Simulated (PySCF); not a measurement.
Gas-phase reaction: 2 H3SiPH2 + 2 H → 2 PH3 + Si2H6

Energies from PySCF, thermal terms from the rigid-rotor harmonic-oscillator model, ideal gas at 1 bar. † marks an energy on the PBE0/def2-TZVP geometry and frequencies; other levels use their own. MP2 freezes the core. Open shells (unrestricted): H (multiplicity 2); the rest are closed-shell singlets. MP2 isn't extrapolated to the basis-set limit.

HF/def2-TZVP† gives ΔH°(298 K) = -330 kJ.

What do MP2/def2-SVP†, PBE/def2-SVP, PBE0/def2-TZVP give?

MP2/def2-SVP†: -378 kJ; PBE/def2-SVP: -396 kJ; PBE0/def2-TZVP: -394 kJ. For scale, ΔH°(298 K) is -330 kJ at this level, -409 kJ at ωB97M-V/def2-TZVP†, and runs from -428 to -322 kJ over the 19 levels computed.
